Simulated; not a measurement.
# Is TiZnSi in the AlB2 type a stable metal?, part 3 of 3

Question: is the lattice of TiZnSi in the AlB2 type stable, and if so, what are its coupling constant and resistivity?

DFT PBEsol, scalar-relativistic, plane waves, PAW; PAW set soft_1.

So far, lowest on path (cm⁻¹): step 5 (phonons by linear response: q 2×2×2, k 4×4×6) -131. The relaxed cell has a = 4.104, c = 2.877 Å (conventional setting).

The structure was built from a prototype and need not be the compound's stable phase.

## 6. Phonons: q 3×3×2, k 6×6×8

An imaginary mode on so few k-points may come from the sampling, so the phonons are repeated with another q and k mesh.

Contents of input.yaml:

```yaml
crystal:
  lattice:
    - [4.1043112765, -3.0601e-06, 0.0]
    - [-2.0521529881, 3.5544393605, 0.0]
    - [0.0, 0.0, 2.8766649704]
  atoms:
    - { symbol: Ti, position: [0.0, 0.0, 0.0] }
    - { symbol: Si, position: [0.3333333333, 0.6666666667, 0.5] }
    - { symbol: Zn, position: [0.6666666667, 0.3333333333, 0.5] }
kpoints:
  mp_grid: { grid: [6, 6, 8] }
hamiltonian:
  xc: pbesol
  pseudopotentials: { kind: paw, paw: { folder: soft_1 }, xc_functional: pbe }
scf:
  occupations: { method: methfessel_paxton, width: 0.2 }
output:
  eigenvalues: true
phonons:
  method: dfpt
  qmesh: [3, 3, 2]
  temperatures: { t_max: 1000, t_step: 50 }
  qpath:
    path:
      - [[0.0, 0.0, 0.0], [0.5, 0.0, 0.0], [0.33333333, 0.33333333, 0.0], [0.0, 0.0, 0.0], [0.0, 0.0, 0.5], [0.5, 0.0, 0.5], [0.33333333, 0.33333333, 0.5], [0.0, 0.0, 0.5]]
      - [[0.5, 0.0, 0.5], [0.5, 0.0, 0.0]]
      - [[0.33333333, 0.33333333, 0.5], [0.33333333, 0.33333333, 0.0]]
    npoints: 10
```

Command:

```
$ dft run input.yaml --threads 4 --pin off --max-ram 12288MiB --backend cpu --events-out ev --progress --plain --runs-dir out
```

Numbers of over 12 decimals in the logs are rounded to 6 here.

Output:

```text
[...]
Crystal: 3 atoms, lattice volume = 41.966 Å³
Basis set: ecut = 420 eV, 825 PW (Γ), exchange–correlation on 60×60×40 points (8 copies of the dense FFT grid, shifted against one another)
Bands: 18, of which v1, the nominal top of the filled ones, is band 14 counted from 1 (13 counted from 0)
Symmetry: 12 space group operations
k-points: 35 of 288 (time reversal used)
[...]
SCF iter   1: F=—  HF=-6378.449269 eV  |F-HF|=—  |Δ(HF+E_count)|=         —  Δρ=1.03e-1  dr2=4.31e0  ethr=3.10e-3  ⟨swp⟩=5.0  Hψ=3211  notcnv=0
[...]
SCF iter  10: F=-6377.427074 eV  HF=-6377.427074 eV  |F-HF|=3.64e-12  |Δ(HF+E_count)|=  3.58e-10  S|Δr|=    0.00e0  Δρ=2.25e-7  dr2=6.57e-12  ethr=1.00e-12  ⟨swp⟩=4.9  Hψ=3289  notcnv=0
SCF 1 converged in 10 iterations: F = -6377.427074 eV  dr2 = 6.57e-12
[...]
SCF iter   4: F=-6377.427074 eV  HF=-6377.427074 eV  |F-HF|=6.37e-12  |Δ(HF+E_count)|=  2.73e-12  S|Δr|=    0.00e0  Δρ=1.42e-7  dr2=6.57e-12  ethr=1.00e-12  ⟨swp⟩=2.2  Hψ=1733  notcnv=0
SCF 2 converged in 4 iterations: F = -6377.427074 eV  dr2 = 6.57e-12
[...]
SCF converged after 10 iterations
[...]
Free energy (F): -6377.427074 eV
[...]
Internal energy: -6377.430166 eV  (E = F + TS)
E sigma→0 (E₀):  -6377.427847 eV
Entropy (-TS):   0.003092 eV (1.031 meV/atom)
Fermi energy:    13.603481 eV
[...]
--- Band table (eV; the first three rows and the last of 35) ---
  k-point 0: bands = [... 10 lower, 10.2804, 10.2804, 12.0067, 13.5430, 15.2636, 15.2636, 15.3464, 15.3464]
  k-point 1: bands = [... 10 lower, 10.5435, 10.5435, 12.1001, 13.7154, 14.0471, 14.0471, 16.1713, 16.7494]
  k-point 2: bands = [... 10 lower, 11.1744, 11.2900, 11.2900, 13.0646, 13.0646, 14.2347, 15.4047, 16.7691]
  k-point 34: bands = [... 10 lower, 8.4965, 9.4917, 10.5614, 11.2714, 14.2896, 15.1897, 15.3581, 15.5926]
[...]
ASR residual: 1.021e-4 → 0.000e0 eV/Å²; symmetrization residual: 6.587e-6 eV/Å²
  ASR residual per site (eV/Å²): 7.55e-5 9.85e-5 1.02e-4
  Γ frequencies (cm⁻¹): 0.00 0.00 0.00 122.19 217.34 245.73 245.73 355.86 355.86
--- Phonons (arbitrary-q DFPT): 6 irreducible q on the 3×3×2 mesh ---
[...]
interpolated dispersion: 93 rows × 9 modes
[...]
```

Elapsed: 98 s, on 4 threads of Arm Neoverse V2, shared host; peak memory 0.69 GiB; 6.3 min of CPU time.

This step gave:

- share of imaginary modes in the plain interpolation between solved wavevectors: 0.0264
- highest frequency, solved or plainly interpolated: 412.5 cm⁻¹

Solved on the 3×3×2 mesh alone; all other wavevectors are interpolated. The phonon branches at the labelled points (cm⁻¹):

```csv
point,branch 1,branch 2,branch 3,branch 4,branch 5,branch 6,branch 7,branch 8,branch 9
Γ,0,0,0,122,217,246,246,356,356
halfway,61,82,127,134,212,212,220,363,373
M,98,105,152,156,172,218,218,356,385
halfway,107,109,141,157,158,217,238,355,381
K,109,126,133,136,161,216,254,351,378
halfway,73,90,135,138,197,216,220,364,373
Γ,0,0,0,122,217,246,246,356,356
halfway,101,108,108,167,239,239,259,364,364
A,93,164,164,223,223,224,300,373,373
halfway,94,138,159,177,231,271,301,374,377
L,-88,135,154,199,225,276,292,382,385
halfway,-82,105,150,210,219,277,291,364,404
H,-48,-16,147,214,220,277,289,357,412
halfway,97,114,156,184,230,274,300,367,387
A,93,164,164,223,223,224,300,373,373
jump to L,-88,135,154,199,225,276,292,382,385
halfway,-38,130,132,197,198,246,262,369,384
M,98,105,152,156,172,218,218,356,385
jump to H,-48,-16,147,214,220,277,289,357,412
halfway,31,67,140,186,208,257,263,354,395
K,109,126,133,136,161,216,254,351,378
```

The phonon branches as a text plot (rows in cm⁻¹):

```
    402 |                               ******            ****
    381 |   ***********        *********      ************    ***
    360 |**********************         *******      ************
    340 |
    319 |
    298 |                      ********************       *
    277 |                     *     ***********   ***     ***
    256 |        ***        **    **           **   ***      ****
    235 |**     *   *  *********  ******     *****   ***      *
    214 |******************    ***      *****    ****  ******* **
    194 |   **       **       *   *  ****    ** * ******   ****
    173 |     **    *        *   ****          ***     ***     **
    152 |   **********      *  **  *************  ***    **** **
    131 |****    **** ******  *     *****         *******    ****
    110 |  *  *******       **     *         ***       ***     *
     89 |   ****    ****    * ***** *    *    * **       *    ***
     69 |  **         ***  *                **         *     **
     48 | **           **  *               *          *     *
     27 |**             * *               *                * *
      6 |*               *           *
    -15 |                                                 * *
    -36 |                                            *     *
    -57 |                                 ***             *
    -77 |                             ****        ***
         Γ     M  K      Γ       A     L  H     A|L     M|H     K
```

Lowest modes at the softest wavevector of the mesh. The modes at q = (-0.333, -0.333, 0.500) (shares of kinetic energy by element, %) (negative means imaginary):

```
mode  frequency (cm⁻¹)  Ti %  Si %  Zn %
   1             -48.3    38     0    62
   2             -15.8    44    56     0
   3             147.2     1    17    82
   4             214.1    62     0    38
   5             220.0     0     0   100
   6             277.1    56    44     0
```

Displacements in mode 1 (-48.3 cm⁻¹), the largest set to 1, in the home cell (x, y, z of the real part, then of the imaginary part):
```
Ti1  0.56  0.32  0.00 -0.32  0.56  0.00
Si2  0.00  0.00  0.00  0.00  0.00  0.00
Zn3  0.00  0.00  1.00  0.00  0.00  0.00
```

Displacements in mode 3 (147.2 cm⁻¹), the largest set to 1, in the home cell (x, y, z of the real part, then of the imaginary part):
```
Ti1  0.00  0.00  0.20  0.00  0.00  0.00
Si2  0.00 -0.69  0.00  0.69  0.00  0.00
Zn3  0.87  0.50  0.00  0.50 -0.87  0.00
```

The modes has structure finer than the step of the table below, so its rows give means over 20 cm⁻¹, whole bins alone (the curve runs from -96.9 to 435 cm⁻¹). Peaks (cm⁻¹: height): Si 133.8: 0.0133, 364.4: 0.0561; Ti 137.1: 0.00863, 224.0: 0.0383; Zn 100.4: 0.0264, 147.2: 0.0243, 180.6: 0.0173, 381.1: 0.00986.

Phonopy on the run's constants, 15x15x19 mesh, Gaussian sigma 3.8 cm⁻¹. The modes by wavenumber; means over each step; values in 1/cm⁻¹/cell:

| wavenumber (cm⁻¹) | Si | Ti | Zn |
| --- | --- | --- | --- |
| -80 | 6.8e-4 | 0.00117 | 7.6e-4 |
| -60 | 0.00101 | 0.00189 | 0.00142 |
| -40 | 6.5e-4 | 0.00128 | 0.00110 |
| -20 | 3.7e-4 | 7.3e-4 | 6.3e-4 |
| 0 | 6.1e-5 | 1.1e-4 | 1.1e-4 |
| 20 | 3.5e-4 | 6.6e-4 | 6.7e-4 |
| 40 | 9.6e-4 | 0.00187 | 0.00216 |
| 60 | 0.00183 | 0.00343 | 0.00470 |
| 80 | 0.00285 | 0.00570 | 0.0110 |
| 100 | 0.00549 | 0.00676 | 0.0201 |
| 120 | 0.00806 | 0.00485 | 0.0124 |
| 140 | 0.0117 | 0.00672 | 0.0194 |
| 160 | 0.00658 | 0.00459 | 0.0124 |
| 180 | 0.00566 | 0.00756 | 0.0144 |
| 200 | 0.00317 | 0.0100 | 0.0133 |
| 220 | 0.00460 | 0.0312 | 0.0102 |
| 240 | 0.00429 | 0.0197 | 0.00543 |
| 260 | 0.00570 | 0.0144 | 0.00280 |
| 280 | 0.00484 | 0.0146 | 0.00149 |
| 300 | 9.3e-4 | 0.00778 | 6.7e-4 |
| 320 | 6.8e-7 | 3.0e-5 | 2.4e-6 |
| 340 | 8.0e-4 | 2.6e-5 | 3.1e-5 |
| 360 | 0.0379 | 0.00163 | 0.00476 |
| 380 | 0.0338 | 0.00220 | 0.00811 |
| 400 | 0.00735 | 0.00103 | 0.00186 |
| 420 | 3.6e-4 | 7.9e-5 | 9.0e-5 |

No LO-TO term; unit eigenvectors of the mass-weighted matrix. The modes at Γ (shares of kinetic energy by element, %):

| mode | frequency (cm⁻¹) | symmetry | Ti % | Si % | Zn % |
| --- | --- | --- | --- | --- | --- |
| 1 | 0.0 | unnamed | 34 | 20 | 46 |
| 2 | 0.0 | unnamed | 34 | 20 | 46 |
| 3 | 0.0 | unnamed | 34 | 20 | 46 |
| 4 | 122.2 | A2'' | 8 | 46 | 46 |
| 5 | 217.3 | A2'' | 58 | 34 | 7 |
| 6 | 245.7 | E' | 63 | 2 | 35 |
| 7 | 245.7 | E' | 63 | 2 | 35 |
| 8 | 355.9 | E' | 3 | 78 | 19 |
| 9 | 355.9 | E' | 3 | 78 | 19 |

Displacements in mode 4 (122.2 cm⁻¹), the largest set to 1:
```
Ti1  0.00  0.00 -0.31
Si2  0.00  0.00 -1.00
Zn3  0.00  0.00  0.66
```

Displacements in mode 5 (217.3 cm⁻¹), the largest set to 1:
```
Ti1  0.00  0.00  1.00
Si2  0.00  0.00 -1.00
Zn3  0.00  0.00 -0.30
```

Among the solved wavevectors the lowest mode, translations apart, is -48.3 cm⁻¹, imaginary.

## 7. What came out

| Quantity | Value |
| --- | --- |
| phonon run of the rows without a label of their own | PBEsol, q 3×3×2, k 6×6×8 |
| softest mode on the q mesh | -48.3 cm⁻¹ at q = (-0.333, -0.333, 0.5) |
| highest frequency, solved or plainly interpolated | 413 cm⁻¹ |

In words: The lattice is dynamically unstable at this level: a mode at q = (-0.333, -0.333, 0.5) is imaginary, 48.3i cm⁻¹, so no harmonic coupling constant or resistivity is defined for this structure. These meshes are coarse, and single modes of a metal can move by tens of cm⁻¹ with the k mesh. The coarser mesh found an imaginary mode at another wavevector, which this mesh lacks. The phonon runs are not spin-polarised. The PAW files were made for PBE; under other functionals the run regenerates their frozen core. The structure was built by hand as an ordered model, and its stability against other phases was not tested.

[Logs are printed without paths, hosts, clocks, repeated set-up lines and the standing remarks that a program may print on its own settings, such as how far it seeks lower states.]

[Hosts, paths, dates, database ids (printed as entryN), source tags and the programs' standing remarks are cut or masked in the printed files.]
